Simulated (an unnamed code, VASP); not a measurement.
# TiCuP: VASP beside the unnamed code, part 2 of 2

Aim: how closely do two programs agree when they are given the same cell, functional and k mesh? The cell is generated by rule, not measured, and may not be a known phase. The cell is taken from a series of runs on this material, whose earlier steps may have relaxed, scaled, displaced or heated it; both programs get it as it stands.

VASP 6.6.1 and the unnamed code.

So far: Starting point; VASP: relaxation of cell and atoms, PBEsol, pair 1.

The structure was built from a prototype and need not be the compound's stable phase.

## 3. The unnamed code: relaxation of cell and atoms, PBEsol, pair 1

Level of this step: the unnamed code beside VASP: Kohn-Sham DFT, plane waves, PBEsol (unnamed code).

The unnamed code runs on its default PAW (the set named soft_2) files.

The same cell, functional, mesh and smearing now go to the unnamed code, which takes its cutoff from its data sets.

Contents of input.yaml:

```yaml
crystal:
  lattice:
    - [3.327074472, 0.0, 0.0]
    - [-1.663537236, 2.881331013, 0.0]
    - [0.0, 0.0, 5.411270685]
  atoms:
    - { symbol: Ti, position: [0.0, 0.0, -0.0187185132] }
    - { symbol: Cu, position: [0.3333333333, 0.6666666667, 0.6427092926] }
    - { symbol: P, position: [0.3333333333, 0.6666666667, 0.2330092206] }
kpoints:
  mp_grid: { grid: [15, 15, 8] }
hamiltonian:
  xc: pbesol
scf:
  occupations: { method: methfessel_paxton, width: 0.2 }
output:
  forces: true
  stress: true
  eigenvalues: true
relax:
  adjacent_minimum: "off"
  f_tol: 0.001
  max_steps: 60
  cell: { stress_tol: 0.01 }
```

Launch:

```
> dft run input.yaml --threads 8 --pin off --max-ram 14336MiB --backend cpu --events-out ev --progress --plain --runs-dir out
```

Numbers of over 12 decimals in the logs are rounded to 6 here.

The log of the run:

```text
Engine: dft, aarch64-unknown-linux-gnu
Pseudopotentials: kind: paw
Pseudopotential: Ti, paw, valence charge 12, recommended cutoff 420 eV (normal), Ti.paw
Pseudopotential: Cu, paw, valence charge 19, recommended cutoff 420 eV (normal), Cu.paw
Pseudopotential: P, paw, valence charge 5, recommended cutoff 420 eV (normal), P.paw
Functional definition: PBEsol
  exchange = pbesol_x
  correlation = pbesol_c
Crystal: 3 atoms, lattice volume = 51.875 Å³
Basis set: ecut = 420 eV, 1015 PW (Γ), exchange–correlation on 48×48×80 points (8 copies of the dense FFT grid, shifted against one another)
Bands: 22, of which v1, the nominal top of the filled ones, is band 18 counted from 1 (17 counted from 0)
Symmetry: 6 space group operations
Space group: P3m1 (ITA 156), of the structure as read, at distance tolerance 3.7e-5 Å
k-points: 192 of 1800 (time reversal used)
Non-local potential: Ti, projectors of the file, l = 0: 3, l = 1: 2, l = 2: 3, l = 3: 1
Non-local potential: Cu, projectors of the file, l = 0: 3, l = 1: 2, l = 2: 3, l = 3: 1
Non-local potential: P, projectors of the file, l = 0: 2, l = 1: 2, l = 2: 2
PAW form: soft (Blöchl's): semilocal exchange-correlation on the pseudo side does not see the compensation charge
PAW frozen core: Ti, regenerated for the run's functional, and the local potential with it (the file was generated under x = pbe(κ = 0.804, μ = 0.219515), c = pbe(β = 0.066725))
PAW frozen core: Cu, regenerated for the run's functional, and the local potential with it (the file was generated under x = pbe(κ = 0.804, μ = 0.219515), c = pbe(β = 0.066725))
PAW frozen core: P, regenerated for the run's functional, and the local potential with it (the file was generated under x = pbe(κ = 0.804, μ = 0.219515), c = pbe(β = 0.066725))
PAW one-centre angular grid: Ti, 590 points (default); XC on 64 Gauss nodes
PAW one-centre angular grid: Cu, 590 points (default); XC on 64 Gauss nodes
PAW one-centre angular grid: P, 110 points (default); XC on 64 Gauss nodes
Initial density: superposition of atomic densities (neutral atoms: chi_scale 0, normalization atom), corrected by the library's trained network
Initial wavefunctions: pseudopotential atomic-orbital guess
Functional: x = pbesol(κ = 0.804, μ = 0.123457), c = pbesol(β = 0.046)
SCF iter   1: F=—  HF=-9802.693473 eV  |F-HF|=—  |Δ(HF+E_count)|=         —  Δρ=1.07e-2  dr2=3.87e-2  ethr=1.77e-3  ⟨swp⟩=5.0  Hψ=17069  notcnv=0
preconditioner: auto → Kerker (q_TF=auto, 2.567 Å⁻¹)  [metal: Δε(μ)=0.014 eV  Ē_g=5.126 eV  σ=0.200 eV  W_gap=0.06  n_scr=22 (ndim 8)  ℏωp=23.1 eV  f_vac=0.000  D(μ)=1.21/eV (n_scr^D=2)]
SCF iter   2: F=—  HF=-9802.688265 eV  |F-HF|=—  |Δ(HF+E_count)|=   5.21e-3  S|Δr|=    0.00e0  Δρ=2.66e-3  dr2=4.08e-3  ethr=1.08e-4  ⟨swp⟩=2.0  Hψ=6877  notcnv=0
SCF iter   3: F=—  HF=-9802.687636 eV  |F-HF|=—  |Δ(HF+E_count)|=   6.29e-4  S|Δr|=    0.00e0  Δρ=1.95e-3  dr2=2.06e-3  ethr=1.13e-5  ⟨swp⟩=2.4  Hψ=6372  notcnv=0
SCF iter   4: F=—  HF=-9802.687255 eV  |F-HF|=—  |Δ(HF+E_count)|=   3.81e-4  S|Δr|=    0.00e0  Δρ=4.21e-4  dr2=1.96e-4  ethr=5.71e-6  ⟨swp⟩=2.0  Hψ=6074  notcnv=0
SCF iter   5: F=—  HF=-9802.687229 eV  |F-HF|=—  |Δ(HF+E_count)|=   2.66e-5  S|Δr|=    0.00e0  Δρ=1.56e-4  dr2=2.40e-5  ethr=5.44e-7  ⟨swp⟩=2.3  Hψ=5383  notcnv=0
SCF iter   6: F=—  HF=-9802.687228 eV  |F-HF|=—  |Δ(HF+E_count)|=   6.60e-7  S|Δr|=    0.00e0  Δρ=3.68e-5  dr2=2.04e-6  ethr=6.68e-8  ⟨swp⟩=2.0  Hψ=5998  notcnv=0
SCF iter   7: F=—  HF=-9802.687228 eV  |F-HF|=—  |Δ(HF+E_count)|=   2.16e-7  S|Δr|=    0.00e0  Δρ=1.46e-5  dr2=1.54e-7  ethr=5.68e-9  ⟨swp⟩=2.6  Hψ=7080  notcnv=0
SCF iter   8: F=-9802.687228 eV  HF=-9802.687228 eV  |F-HF|=4.46e-9  |Δ(HF+E_count)|=   4.57e-8  S|Δr|=    0.00e0  Δρ=5.13e-6  dr2=1.94e-8  ethr=2.78e-10  ⟨swp⟩=5.9  Hψ=18139  notcnv=0
SCF 1 converged in 8 iterations: F = -9802.687228 eV  dr2 = 1.94e-8
  greatest PAW one-centre occupation: 1.000 electrons in one spin orbital (limit 2), on the Cu atom at site 1 (counted from 0), in its partial waves of l = 0
relax step   1: F+E_penalty+E_count = -9802.68722791 eV  Δ(F+E_penalty+E_count) = +0.000e0 eV  max|allowed force component| = 6.751e-3 eV/Å  Δτ_max = 0.0000 Å  P = -0.017 GPa  Ω = 51.875 Å³  (8 SCF iters, dr2 threshold 1.00e-7 eV, accepted)
[...]
relax step   3: F+E_penalty+E_count = -9802.68723983 eV  Δ(F+E_penalty+E_count) = -4.997e-6 eV  max|allowed force component| = 2.838e-3 eV/Å  Δτ_max = 0.0008 Å  P = +0.008 GPa  Ω = 51.896 Å³  energy of the carried Pulay correction = -4.514e-6 eV  (6 SCF iters, dr2 threshold 4.34e-9 eV, accepted)
[...]
relax step   4: F+E_penalty+E_count = -9802.68723865 eV  Δ(F+E_penalty+E_count) = +1.179e-6 eV  max|allowed force component| = 1.061e-3 eV/Å  Δτ_max = 0.0000 Å  P = -0.001 GPa  Ω = 51.903 Å³  energy of the carried Pulay correction = -6.020e-6 eV  (6 SCF iters, dr2 threshold 5.03e-10 eV, accepted)
[...]
relax step   5: F+E_penalty+E_count = -9802.68723912 eV  Δ(F+E_penalty+E_count) = -4.674e-7 eV  max|allowed force component| = 2.227e-4 eV/Å  Δτ_max = 0.0001 Å  P = +0.001 GPa  Ω = 51.901 Å³  energy of the carried Pulay correction = -5.617e-6 eV  (5 SCF iters, dr2 threshold 7.03e-11 eV, accepted)
[...]
relax step   6: F+E_penalty+E_count = -9802.68723924 eV  Δ(F+E_penalty+E_count) = -1.209e-7 eV  max|allowed force component| = 2.216e-4 eV/Å  Δτ_max = 0.0000 Å  P = +0.001 GPa  Ω = 51.901 Å³  stress off target by 5.71e-3 GPa  SCF on the basis re-selected at this cell (its energy is not comparable with the rows above)  (5 SCF iters)
basis re-selected at this cell: Δ(F+E_penalty+E_count) = -1.209e-7 eV, ΔP = +0.000 GPa vs the last step (what re-selecting the basis moved, of the pressure what is left beyond the Pulay correction that the steps carried, after the strain that the cell walked since its last selection, with what the two solves' SCF thresholds leave and, on support functions, any second-order correction that the steps lacked; it is no m [...]
SCF converged after 5 iterations
Stability not checked: this state was not tested for a lower state beside it, because cold or Methfessel-Paxton smearing, or corrected tetrahedra, fill the levels in a way that the test cannot read (fill_not_monotonic; see scf.lower_state_search)
Free energy (F): -9802.687239 eV
Harris-Foulkes:  -9802.687239 eV  (|F-HF|=3.64e-12)
Internal energy: -9802.689456 eV  (E = F + TS)
E sigma→0 (E₀):  -9802.687793 eV
Entropy (-TS):   0.002217 eV (0.739 meV/atom)
Fermi energy:    10.206264 eV
--- Per-component energies (eV) ---
  E_band       = -654.305060
  E_kinetic    = 644.259503
  E_local      = -6576.018740  (includes V_loc(G=0)·N_el)
  E_nonlocal   = 435.099779
  E_hartree    = 2883.710443
  E_xc         = -246.268763
  E_vxc        = -296.931547  (∫ρ·V_xc dr)
  E_paw        = -3203.346976  (= ΣΔE_a)
  E_vpaw       = -628.135333  (= ΣTr[D̂ρ^β])
  E_aug_tail   = 0.000382  (compensation charges beyond the density's cutoff)
  E_ewald      = -3740.516766
  E_core_change = 0.391683  (= ΣΔE_core)
  E_smearing   = 0.002217  (= −TS)
  E_closure    = -0.000000  (closes the sum)
  Σ components = -9802.687239   (vs F -9802.687239, Δ=0.00e0)
--- Forces (eV/Å), atoms counted from 1 ---
  atom   1  Ti    -0.00000000     0.00000000    -0.00022164
  atom   2  Cu     0.00000000     0.00000000     0.00013556
  atom   3  P     -0.00000000     0.00000000     0.00008589
  max |Σ_I F_I| component: 1.94e-7 eV/Å
--- Stress (GPa, compression-positive) ---
       -0.001858      -0.000000       0.000000
       -0.000000      -0.001858       0.000000
       -0.000000       0.000000       0.005709
  P = ⅓ Tr σ = 0.0007 GPa (0.007 kbar)
--- Band table (eV; the first three rows and the last of 192) ---
  k-point 0: bands = [... 14 lower, 7.4959, 7.4959, 9.3714, 9.3714, 11.5353, 11.5353, 11.8981, 14.8661]
  k-point 1: bands = [... 14 lower, 7.4912, 7.7975, 9.3992, 9.3992, 11.5229, 11.5229, 11.8764, 14.8535]
  k-point 2: bands = [... 14 lower, 7.4797, 8.6860, 9.4676, 9.4676, 11.4908, 11.4908, 11.8069, 14.8230]
  k-point 191: bands = [... 14 lower, 7.5478, 8.3672, 8.6802, 10.1186, 10.3437, 11.4660, 12.7713, 12.9842]
--- Relaxed structure (5 steps of the walk, 5 accepted, 1 SCFs on fresh bases) ---
  F+E_penalty+E_count = -9802.68723924 eV   max|allowed force component| = 2.216e-4 eV/Å   (the final SCF, on the basis selected at the relaxed cell)
  cell:  # Å, volume = 51.9008 Å³
    - [3.329945, 0, 0]
    - [-1.664973, 2.883817, 0]
    - [-1.4301732773080802e-19, 0, 5.404669]
  atoms:
    - { symbol: Ti, position: [0, -3.700743415524895e-17, -0.018713] }
    - { symbol: Cu, position: [0.333333, 0.666667, 0.642919] }
    - { symbol: P, position: [0.333333, 0.666667, 0.232794] }
```

It took 15 s on 8 threads of Arm Neoverse V2, shared host; peak memory 0.66 GiB.

In the SCF lines HF is the Harris–Foulkes energy and dr2 the Hartree energy of the density residual, in eV; the loop may stop once dr2 is under the threshold and the program's other checks hold. Hψ counts applications of the Hamiltonian.

## 4. Side by side

Known differences besides the potentials themselves: the data sets hold 36 valence electrons in the unnamed code (on its default PAW (the set named soft_2) files) and 28 in VASP; the cutoff is 420 eV in the unnamed code and 600 eV in VASP; the unnamed code makes its cores anew for this functional, VASP keeps those of its PBE data sets; the unnamed code adds a Pulay correction to the stress that steers its cell, VASP none. Total energies have different zeros and are not compared.

Compared:

```
                                         quantity  unnamed  VASP  difference
                                      volume (Å³)   51.90  51.98     -0.16 %
edge a after relaxation, in the typed setting (Å)   3.330  3.329     +0.04 %
edge c after relaxation, in the typed setting (Å)   5.405  5.417     -0.23 %
```

## 5. VASP: relaxation of cell and atoms, PBEsol, pair 2

The relaxed volume is the usual yardstick between codes: in a stiff, nearly cubic crystal its relative difference is about their pressure difference at one cell divided by the bulk modulus.

Contents of INCAR:

```
SYSTEM = TiCuP
PREC = Accurate
ENCUT = 600
EDIFF = 1E-07
NELM = 120
ISMEAR = 0
SIGMA = 0.1
LREAL = .FALSE.
ALGO = Normal
GGA = PS
NBANDS = 20
LASPH = .TRUE.
LORBIT = 11
LWAVE = .FALSE.
LCHARG = .FALSE.
ISIF = 3
IBRION = 2
NSW = 80
EDIFFG = -0.005
GGA_COMPAT = .FALSE.
NELMIN = 4
KPAR = 2
```

Contents of POSCAR:

```
TiCuP
1.0
    3.3426120000      0.0000000000      0.0000000000
   -1.6713060000      2.8947870000      0.0000000000
    0.0000000000      0.0000000000      5.3772410000
Ti Cu P
1 1 1
Direct
    0.0000000000      0.0000000000      0.9807654148
    0.3333333333      0.6666666667      0.6438980511
    0.3333333333      0.6666666667      0.2323366202
```

Contents of KPOINTS:

```
Automatic mesh
0
Gamma
15 15 8
0 0 0
```

PAW data sets: Ti_sv, Cu and P (PBE family, release 64).

Launch:

```
> mpirun -np 2 vasp_std
```

The log of the run:

```text
[banner, memory and clock lines left out]
running    2 mpi-ranks, on    1 nodes
[...]
[... a notice as in an earlier step ...]

 LDA part: xc-table for (Slater+PW92), standard interpolation
 POSCAR, INCAR and KPOINTS ok, starting setup
[...]
entering main loop
       N       E                     dE             d eps       ncg     rms          rms(c)
DAV:   1     0.235758819078E+03    0.23576E+03   -0.14171E+04  7696   0.194E+03
DAV:   2    -0.130722233245E+01   -0.23707E+03   -0.23074E+03  7732   0.419E+02
DAV:   3    -0.213858543525E+02   -0.20079E+02   -0.19346E+02 12540   0.121E+02
DAV:   4    -0.223265105078E+02   -0.94066E+00   -0.93295E+00 10576   0.230E+01
[...]
DAV:  16    -0.183816082112E+02    0.19155E-05   -0.21320E-05 11936   0.871E-02    0.520E-03
DAV:  17    -0.183816081025E+02    0.10869E-06   -0.74596E-07 11784   0.153E-02    0.254E-03
DAV:  18    -0.183816080544E+02    0.48091E-07   -0.15192E-07  4764   0.902E-03
   1 F= -.18381608E+02 E0= -.18378454E+02  d E =-.183816E+02
[... from here on, the cycles between the ionic steps are left out ...]
   2 F= -.18381973E+02 E0= -.18378872E+02  d E =-.365219E-03
   3 F= -.18381976E+02 E0= -.18378880E+02  d E =-.367449E-03
   4 F= -.18382112E+02 E0= -.18379045E+02  d E =-.136657E-03
   5 F= -.18382248E+02 E0= -.18379245E+02  d E =-.272632E-03
   6 F= -.18382337E+02 E0= -.18379331E+02  d E =-.888134E-04
   7 F= -.18382362E+02 E0= -.18379351E+02  d E =-.113756E-03
   8 F= -.18382374E+02 E0= -.18379365E+02  d E =-.126015E-03
   9 F= -.18382422E+02 E0= -.18379416E+02  d E =-.476280E-04
  10 F= -.18382442E+02 E0= -.18379439E+02  d E =-.678856E-04
  11 F= -.18382442E+02 E0= -.18379439E+02  d E =-.677469E-04
  12 F= -.18382445E+02 E0= -.18379446E+02  d E =-.288481E-05
 trial-energy change:   -0.000003  1 .order   -0.000002   -0.000006    0.000001
 step:   0.7543(harm=  0.7319)  dis= 0.00024  next Energy=   -18.382445 (dE=-0.291E-05)
 reached required accuracy - stopping structural energy minimisation
```

Hardware: 2 MPI ranks of Intel Xeon Platinum 8259CL at 2.50GHz (Skylake/Cascade Lake), shared host.

OUTCAR, selected parts (step 5):

```text
  Total       -0.0108669     -0.0108669     -0.0098530      0.0000000      0.0000000      0.0000000
  in kB       -0.3350406     -0.3350407     -0.3037802      0.0000000      0.0000000      0.0000000
  external PRESSURE =      -0.3246205 kB  Pullay stress =       0.0000000 kB

 POSITION                                       TOTAL-FORCE (eV/Angst)
 -----------------------------------------------------------------------------------
      0.00000      0.00000      5.32609         0.000000     -0.000000     -0.000988
     -0.00000      1.92004      3.48514         0.000000      0.000000      0.001457
     -0.00000      1.92004      1.26408        -0.000000     -0.000000     -0.000470
 -----------------------------------------------------------------------------------
    total drift:                                0.000000      0.000000     -0.000407

  FREE ENERGIE OF THE ION-ELECTRON SYSTEM (eV)
  ---------------------------------------------------
  free  energy   TOTEN  =       -18.3824447823 eV

  energy  without entropy=      -18.3764464548  energy(sigma->0) =      -18.37944562

[... 2 parts as in an earlier step ...]

[... 2 further parts left out ...]
[key lines of the parts left out:]
E-fermi :   6.0382
```

## 6. The unnamed code: relaxation of cell and atoms, PBEsol, pair 2

The same cell, functional, mesh and smearing now go to the unnamed code, which takes its cutoff from its data sets.

The cell is taken from a series of runs on this material, whose earlier steps may have relaxed, scaled, displaced or heated it; both programs get it as it stands.

Contents of input.yaml:

```yaml
crystal:
  lattice:
    - [3.3426119704, 0.0, 0.0]
    - [-1.6713059852, 2.8947868814, 0.0]
    - [0.0, 0.0, 5.3772412268]
  atoms:
    - { symbol: Ti, position: [0.0, 0.0, -0.0192346044] }
    - { symbol: Cu, position: [0.3333333333, 0.6666666667, 0.6438979654] }
    - { symbol: P, position: [0.3333333333, 0.6666666667, 0.232336639] }
kpoints:
  mp_grid: { grid: [15, 15, 8] }
hamiltonian:
  xc: pbesol
scf:
  occupations: { method: gaussian, width: 0.1 }
output:
  forces: true
  stress: true
  eigenvalues: true
  write_density: true
  write_potential: true
  elf: true
  volumetric_format: npy
relax:
  adjacent_minimum: "off"
  f_tol: 0.005
  max_steps: 80
  cell: { stress_tol: 0.05 }
```

Launch:

```
> dft run input.yaml --threads 8 --pin off --max-ram 14336MiB --backend cpu --events-out ev --progress --plain --runs-dir out
```

The log of the run:

```text
[...]
Crystal: 3 atoms, lattice volume = 52.031 Å³
Basis set: ecut = 420 eV, 1013 PW (Γ), exchange–correlation on 48×48×72 points (8 copies of the dense FFT grid, shifted against one another)
Bands: 22, of which v1, the nominal top of the filled ones, is band 18 counted from 1 (17 counted from 0)
Symmetry: 6 space group operations
[...]
k-points: 192 of 1800 (time reversal used)
[...]
--- Relaxed structure (5 steps of the walk, 5 accepted, 1 SCFs on fresh bases) ---
[...]
cell:  # Å, volume = 51.8746 Å³
    - [3.327074, -5.750029498041705e-19, -2.0783244622502145e-19]
    - [-1.663537, 2.881331, 1.0391622311251192e-19]
    - [-3.343388966462953e-19, 0, 5.411271]
  atoms:
    - { symbol: Ti, position: [0, -3.700743415524893e-17, -0.018719] }
    - { symbol: Cu, position: [0.333333, 0.666667, 0.642709] }
    - { symbol: P, position: [0.333333, 0.666667, 0.233009] }
[key lines of the parts left out:]
SCF converged after 9 iterations
Free energy (F): -9802.690875 eV
Fermi energy:    10.210076 eV
P = ⅓ Tr σ = 0.0006 GPa (0.006 kbar)
```

Wall time 18 s (8 threads of Arm Neoverse V2, shared host); peak memory 0.66 GiB.

## 7. Differences

What differs besides the data sets and the points named for the pairs above, as far as they apply: the data sets hold 36 valence electrons in the unnamed code (on its default PAW (the set named soft_2) files) and 28 in VASP. Total energies have different zeros and are not compared.

Compared:

```
                                         quantity  unnamed  VASP  difference
                                      volume (Å³)   51.87  51.97     -0.18 %
edge a after relaxation, in the typed setting (Å)   3.327  3.326     +0.05 %
edge c after relaxation, in the typed setting (Å)   5.411  5.426     -0.26 %
```

## 8. Summary of results

```
difference in edge c after relaxation, in the typed setting (relaxation of cell and atoms, PBEsol, pair 1) : -0.23 %
difference in edge c after relaxation, in the typed setting (relaxation of cell and atoms, PBEsol, pair 2) : -0.26 %
```

What this shows: The difference in edge c after relaxation, in the typed setting is -0.26 % (relaxation of cell and atoms, PBEsol, pair 2), within the 1.2 % picked in this series as the mark of a large difference, as far as the stopping tolerances let one tell. The data sets hold unlike numbers of valence electrons (36 in the unnamed code and 28 in VASP), so part of the differences may come from the potentials. How closely two codes agree says nothing of how well the functional describes the real material.

[Lines on the potential files, build, host, timing and source positions are cut from VASP's logs without a mark.]

[Logs are printed without paths, hosts, clocks, repeated set-up lines and the standing remarks that a program may print on its own settings, such as how far it seeks lower states.]

[Hosts, paths, dates, database ids (printed as entryN), source tags and the programs' standing remarks are cut or masked in the printed files.]

[VASP runs that did not converge can be left out without a line of their own.]
